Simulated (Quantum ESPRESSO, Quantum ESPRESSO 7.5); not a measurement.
# Si/AlP(110) interfaces: a series in the in-plane cubic lattice constant

Aim: how the results for Si/AlP(110) interfaces change with the in-plane cubic lattice constant.

Program: Quantum ESPRESSO 7.5. Level of theory: plane-wave DFT, PBE, GBRV ultrasoft pseudopotentials. Results are calculated unless marked as measured.

## (1) Starting point

Symmetry: Imma, No. 74, orthorhombic system. The conventional cell has a = 3.840 Å, b = 3.893 Å, c = 5.430 Å, α = 90.00°, β = 90.00°, γ = 90.00°. Nearest to Si lie 4 Si at 2.35 to 2.37 Å.

Set-up: Each bulk cell keeps the common in-plane lattice and relaxes along the normal and in its atoms; the superlattice is stacked from these relaxed cells and held, so that both halves are the crystals whose edges are computed. Edges are hung on the mean electrostatic potential over one period in the middle of each half. Fermi-Dirac smearing of 0.002 Ry; edges are taken by band count, which loses its meaning where this level closes a crystal's gap.

Members 5.464, 5.481, 5.499 and 5.516 took the same steps and show in the table alone.

## (2) Variable-cell relaxation, 5.43 Å

What the set-up leaves free in this member is relaxed.

File m0.first.relax.in:

```
&control
  prefix = 'm0.first.relax'
  outdir = './out'
  pseudo_dir = './pseudo'
  nstep = 70
  forc_conv_thr = 0.0004
  calculation = 'vc-relax'
/
&system
  ibrav = 0
  nat = 4
  ntyp = 1
  ecutwfc = 48
  ecutrho = 240
  occupations = 'smearing'
  smearing = 'fd'
  degauss = 0.002
/
&electrons
  conv_thr = 1e-09
  mixing_beta = 0.4
  electron_maxstep = 120
/
&ions
/
&cell
  cell_dofree = 'z'
  press_conv_thr = 0.4
/
ATOMIC_SPECIES
  Si  28.0850  si_pbe_v1.uspp.F.UPF
CELL_PARAMETERS angstrom
  5.43000000000000 0.00000000000000 0.00000000000000
  0.00000000000000 3.83958982184295 0.00000000000000
  0.00000000000000 0.00000000000000 3.89257616138439
ATOMIC_POSITIONS crystal
  Si  0.000000000000 0.000000000000 0.000000000000
  Si  0.250000000000 0.500000000000 0.000000000000
  Si  0.500000000000 0.500000000000 0.500000000000
  Si  0.750000000000 0.000000000000 0.500000000000
K_POINTS automatic
  3 4 4 0 0 0
```

Launch:

```bash
$ OMP_NUM_THREADS=1 mpirun -n 4 pw.x -nk 2 -in m0.first.relax.in > m0.first.relax.out
```

What it wrote:

```text
Program PWSCF v.7.5 starts
[citation notice left out]

     Parallel version (MPI & OpenMP), running on       4 processor cores
     Number of MPI processes:                 4
     Threads/MPI process:                     1

     MPI processes distributed on     1 nodes
[...]
Current dimensions of program PWSCF are:
     Max number of different atomic species (ntypx) = 10
     Max number of k-points (npk) =  40000
     Max angular momentum in pseudopotentials (lmaxx) =  4
     Found identity + ( -0.5000 -0.5000 -0.5000) symmetry
     This is a supercell, fractional translations are disabled
     Message from routine setup:
     using ibrav=0 with symmetry is DISCOURAGED, use correct ibrav instead

     K-points division:     npool     =       2
     R & G space division:  proc/nbgrp/npool/nimage =       2
     Subspace diagonalization in iterative solution of the eigenvalue problem:
     a serial algorithm will be used

     Parallelization info
     --------------------
     sticks:   dense  smooth     PW     G-vecs:    dense   smooth      PW
     Min         704     562    168                17168    12278    2014
     Max         705     563    169                17169    12279    2015
     Sum        1409    1125    337                34337    24557    4029

     Using Slab Decomposition

     bravais-lattice index     =            0
     lattice parameter (alat)  =      10.2612  a.u.
     unit-cell volume          =     547.6693 (a.u.)^3
     number of atoms/cell      =            4
     number of atomic types    =            1
     number of electrons       =        16.00
     number of Kohn-Sham states=           12
     kinetic-energy cutoff     =      48.0000  Ry
     charge density cutoff     =     240.0000  Ry
     scf convergence threshold =      1.0E-09
     mixing beta               =       0.4000
     number of iterations used =            8  plain     mixing
     energy convergence thresh.=      1.0E-04
     force convergence thresh. =      4.0E-04
     press convergence thresh. =      4.0E-01
     Exchange-correlation= SLA  PW   PBE  PBE
                           (   1   4   3   4   0   0   0)
     nstep                     =           70

     celldm(1)=  10.261213  celldm(2)=   0.000000  celldm(3)=   0.000000
     celldm(4)=   0.000000  celldm(5)=   0.000000  celldm(6)=   0.000000

     crystal axes: (cart. coord. in units of alat)
               a(1) = (   1.000000   0.000000   0.000000 )
               a(2) = (   0.000000   0.707107   0.000000 )
               a(3) = (   0.000000   0.000000   0.716865 )

     reciprocal axes: (cart. coord. in units 2 pi/alat)
               b(1) = (  1.000000  0.000000  0.000000 )
               b(2) = (  0.000000  1.414214  0.000000 )
               b(3) = (  0.000000  0.000000  1.394963 )

     PseudoPot. # 1 for Si read from file:
     ./pseudo/si_pbe_v1.uspp.F.UPF
     Pseudo is Ultrasoft + core correction, Zval =  4.0
     Generated by new atomic code, or converted to UPF format
     Using radial grid of  899 points,  6 beta functions with:
                l(1) =   0
                l(2) =   0
                l(3) =   1
                l(4) =   1
                l(5) =   2
                l(6) =   2
     Q(r) pseudized with  8 coefficients,  rinner =    0.900   0.900   0.900
                                                       0.900   0.900

     atomic species   valence    mass     pseudopotential
     Si                4.00    28.08500     Si( 1.00)

      4 Sym. Ops. (no inversion) found

   Cartesian axes

     site n.     atom                  positions (alat units)
         1        Si     tau(   1) = (   0.0000000   0.0000000   0.0000000  )
         2        Si     tau(   2) = (   0.2500000   0.3535534   0.0000000  )
         3        Si     tau(   3) = (   0.5000000   0.3535534   0.3584324  )
         4        Si     tau(   4) = (   0.7500000   0.0000000   0.3584324  )

     number of k points=    18  Fermi-Dirac smearing, width (Ry)=  0.0020
                       cart. coord. in units 2pi/alat
        k(    1) = (   0.0000000   0.0000000   0.0000000), wk =   0.0416667
        k(    2) = (   0.0000000   0.0000000   0.3487408), wk =   0.0833333
        k(    3) = (   0.0000000   0.0000000  -0.6974815), wk =   0.0416667
        k(    4) = (   0.0000000   0.3535534   0.0000000), wk =   0.0833333
        k(    5) = (   0.0000000   0.3535534   0.3487408), wk =   0.1666667
        k(    6) = (   0.0000000   0.3535534  -0.6974815), wk =   0.0833333
        k(    7) = (   0.0000000  -0.7071068   0.0000000), wk =   0.0416667
        k(    8) = (   0.0000000  -0.7071068   0.3487408), wk =   0.0833333
        k(    9) = (   0.0000000  -0.7071068  -0.6974815), wk =   0.0416667
        k(   10) = (   0.3333333   0.0000000   0.0000000), wk =   0.0833333
[...]
k(   18) = (   0.3333333  -0.7071068  -0.6974815), wk =   0.0833333

     Dense  grid:    34337 G-vectors     FFT dimensions: (  54,  36,  40)

     Smooth grid:    24557 G-vectors     FFT dimensions: (  45,  36,  36)

     Estimated max dynamical RAM per process >      43.16 MB

     Estimated total dynamical RAM >     164.25 MB

     Initial potential from superposition of free atoms

     starting charge      15.9973, renormalised to      16.0000
     Starting wfcs are   16 randomized atomic wfcs

     total cpu time spent up to now is        0.4 secs

     per-process dynamical memory:    20.0 Mb

     Self-consistent Calculation

     iteration #  1     ecut=    48.00 Ry     beta= 0.40
     Davidson diagonalization with overlap
     ethr =  1.00E-02,  avg # of iterations =  3.3

     Threshold (ethr) on eigenvalues was too large:
     Diagonalizing with lowered threshold

     Davidson diagonalization with overlap
     ethr =  6.63E-04,  avg # of iterations =  1.3

     total cpu time spent up to now is        1.0 secs

     total energy              =     -38.38055145 Ry
     estimated scf accuracy    <       0.11295396 Ry

     iteration #  2     ecut=    48.00 Ry     beta= 0.40
[...]
total energy              =     -38.37544354 Ry
     estimated scf accuracy    <       0.03284420 Ry

     iteration #  3     ecut=    48.00 Ry     beta= 0.40
[...]
total energy              =     -38.37721617 Ry
     estimated scf accuracy    <       0.00047522 Ry

     iteration #  4     ecut=    48.00 Ry     beta= 0.40
[...]
total energy              =     -38.37742911 Ry
[...]
0.000000000   3.839589822   0.000000000
   0.000000000   0.000000000   3.890878369

ATOMIC_POSITIONS (crystal)
Si              -0.0008404724        0.0000000000        0.0000000000
Si               0.2508404609        0.5000000000        0.0000000000
Si               0.4991595298        0.5000000000        0.5000000000
Si               0.7508404818        0.0000000000        0.5000000000

[...]
NEW-OLD atomic charge density approx. for the potential
     New effective cutoffs (rho, wfc):  239.97   48.03

     total cpu time spent up to now is        5.5 secs

     per-process dynamical memory:    48.5 Mb

     Self-consistent Calculation

     iteration #  1     ecut=    48.00 Ry     beta= 0.40
     Davidson diagonalization with overlap
     ethr =  1.00E-06,  avg # of iterations =  2.0

     Threshold (ethr) on eigenvalues was too large:
     Diagonalizing with lowered threshold

     Davidson diagonalization with overlap
     ethr =  4.20E-09,  avg # of iterations =  5.1

     total cpu time spent up to now is        6.2 secs

     total energy              =     -38.37752884 Ry
     estimated scf accuracy    <       0.00000075 Ry

[...]
iteration #  5     ecut=    48.00 Ry     beta= 0.40
[...]
End of self-consistent calculation

[...]
the Fermi energy is     6.4023 ev

!    total energy              =     -38.37752889 Ry
     estimated scf accuracy    <          2.1E-12 Ry
     smearing contrib. (-TS)   =      -0.00000008 Ry
     internal energy E=F+TS    =     -38.37752881 Ry

     The total energy is F=E-TS. E is the sum of the following terms:
     one-electron contribution =      10.02092298 Ry
     hartree contribution      =       2.27027280 Ry
     xc contribution           =     -17.21875120 Ry
     ewald contribution        =     -33.44997339 Ry

     convergence has been achieved in   5 iterations

     Forces acting on atoms (cartesian axes, Ry/au):

     atom    1 type  1   force =    -0.00012312    0.00000000    0.00000000
     atom    2 type  1   force =     0.00012316    0.00000000    0.00000000
     atom    3 type  1   force =    -0.00012313    0.00000000    0.00000000
     atom    4 type  1   force =     0.00012309    0.00000000    0.00000000

     Total force =     0.000246     Total SCF correction =     0.000000

     Computing stress (Cartesian axis) and pressure

          total   stress  (Ry/bohr**3)                   (kbar)     P=        8.95
   0.00002216   0.00000000   0.00000000            3.26        0.00        0.00
   0.00000000   0.00015052   0.00000000            0.00       22.14        0.00
   0.00000000   0.00000000   0.00000991            0.00        0.00        1.46

     Energy error            =      1.6E-05 Ry
     Gradient error          =      1.2E-04 Ry/Bohr
     Cell gradient error     =      1.5E+00 kbar

     number of scf cycles    =   3
     number of bfgs steps    =   2

     enthalpy           old  =     -38.3775125462 Ry
     enthalpy           new  =     -38.3775288915 Ry

     CASE: enthalpy          _new < enthalpy          _old

     new trust radius        =       0.0011980655 bohr
     new conv_thr            =            1.0E-11 Ry

     new unit-cell volume =    547.57056 a.u.^3 (    81.14159 Ang^3 )
     density =      2.29901 g/cm^3

CELL_PARAMETERS (angstrom)
   5.430000000   0.000000000   0.000000000
   0.000000000   3.839589822   0.000000000
   0.000000000   0.000000000   3.891874539

ATOMIC_POSITIONS (crystal)
Si              -0.0008796628        0.0000000000        0.0000000000
Si               0.2508796550        0.5000000000        0.0000000000
Si               0.4991203387        0.5000000000        0.5000000000
Si               0.7508796690        0.0000000000        0.5000000000

[...]
NEW-OLD atomic charge density approx. for the potential
     New effective cutoffs (rho, wfc):  239.85   48.01

     total cpu time spent up to now is        7.9 secs

     per-process dynamical memory:    48.5 Mb

[...]
!    total energy              =     -38.37753019 Ry
[...]
Total force =     0.000012     Total SCF correction =     0.000002
[...]
number of bfgs steps    =   3
[...]
new trust radius        =       0.0017968682 bohr
[...]
!    total energy              =     -38.37753121 Ry
[...]
Total force =     0.000051     Total SCF correction =     0.000001
[...]
Self-consistent Calculation

     iteration #  1     ecut=    48.00 Ry     beta= 0.40
     Davidson diagonalization with overlap
     c_bands:  1 eigenvalues not converged
     ethr =  1.00E-06,  avg # of iterations = 14.6

     total cpu time spent up to now is       13.2 secs

     total energy              =     -38.38098589 Ry
     estimated scf accuracy    <       0.11504043 Ry

[...]
iteration # 10     ecut=    48.00 Ry     beta= 0.40
[...]
End of self-consistent calculation

          k = 0.0000 0.0000 0.0000 (  3031 PWs)   bands (ev):

    -5.8026  -1.7092  -1.6530   3.1267   3.3023   5.9910   6.0961   6.1121
     6.6661   6.8674   8.5547   8.5762

          k = 0.0000 0.0000 0.3487 (  3066 PWs)   bands (ev):

    -5.2794  -2.1615  -1.0786   1.8076   3.3503   3.7150   4.4548   5.8032
     7.3432   9.1330   9.2530   9.4629

          k = 0.0000 0.0000-0.6973 (  3092 PWs)   bands (ev):

    -3.8232  -3.8232   0.6226   0.6226   2.3776   2.3776   4.7780   4.7780
     8.5387   8.5387  10.8708  10.8708

          k = 0.0000 0.3536 0.0000 (  3070 PWs)   bands (ev):

    -5.2619  -2.0668  -1.1190   1.8513   3.4266   3.5558   4.5140   5.6984
     7.1588   8.9250   9.1166   9.4130

          k = 0.0000 0.3536 0.3487 (  3076 PWs)   bands (ev):

    -4.7373  -1.5844  -1.5052   2.2568   2.2850   2.5310   4.2062   4.2212
     7.2282   9.1987  10.2179  10.3917

          k = 0.0000 0.3536-0.6973 (  3080 PWs)   bands (ev):

    -3.2734  -3.2734   0.1370   0.1370   2.7671   2.7671   3.3440   3.3440
     8.0498   8.0498   8.7707   8.7707

[...]
the Fermi energy is     6.3944 ev

!    total energy              =     -38.37753122 Ry
     estimated scf accuracy    <          1.4E-12 Ry
     smearing contrib. (-TS)   =      -0.00000009 Ry
     internal energy E=F+TS    =     -38.37753112 Ry

     The total energy is F=E-TS. E is the sum of the following terms:
     one-electron contribution =      10.01123956 Ry
     hartree contribution      =       2.27134094 Ry
     xc contribution           =     -17.21719964 Ry
     ewald contribution        =     -33.44291198 Ry

     convergence has been achieved in  10 iterations

     Forces acting on atoms (cartesian axes, Ry/au):

     atom    1 type  1   force =     0.00002563    0.00000000    0.00000000
     atom    2 type  1   force =    -0.00002562    0.00000000    0.00000000
     atom    3 type  1   force =     0.00002561    0.00000000    0.00000000
     atom    4 type  1   force =    -0.00002562    0.00000000    0.00000000

     Total force =     0.000051     Total SCF correction =     0.000001

     Computing stress (Cartesian axis) and pressure

          total   stress  (Ry/bohr**3)                   (kbar)     P=        8.35
   0.00001948   0.00000000   0.00000000            2.86        0.00        0.00
   0.00000000   0.00014831   0.00000000            0.00       21.82        0.00
   0.00000000   0.00000000   0.00000257            0.00        0.00        0.38

[...]
=------------------------------------------------------------------------------=
   JOB DONE.
=------------------------------------------------------------------------------=
```

The job ended after 17 s (4 MPI ranks of Arm Neoverse V2, shared host; peak memory 0.32 GiB).

The steps of the relaxation:

```tsv
step	energy less that of the first step (eV)	largest force (eV/Å)	volume (Å³)
1	0.0000	0.1278	81.16
2	-0.0010	0.0541	81.12
3	-0.0012	0.0032	81.12
4	-0.0012	0.0002	81.14
5	-0.0012	0.0007	81.17
6	-0.0012	0.0007	81.17
```

```tsv
cell as run	before	after	change
a (Å)	5.430	5.430	+0.0 %
b (Å)	3.840	3.840	+0.0 %
c (Å)	3.893	3.893	+0.0 %
volume (Å³/atom)	20.29	20.29	+0.0 %
```

 The last row is no step: it is a fresh SCF in the final cell with a new plane-wave basis, +0 meV from the row before.

Numbers from this step:

```
free energy  : -522.1529 eV
Fermi energy : 6.394 eV
```

(Continued in part 2 of 10.)

[Logs are printed without paths, hosts, clocks, repeated set-up lines and the standing remarks that a program may print on its own settings, such as how far it seeks lower states.]

[Hosts, paths, dates, database ids (printed as entryN), source tags and the programs' standing remarks are cut or masked in the printed files.]

[Maps of the electrostatic potential energy from the unnamed code leave out the sawtooth potential of an applied field or a dipole correction, so their vacuum need not be flat; planar profiles and work functions include it.]
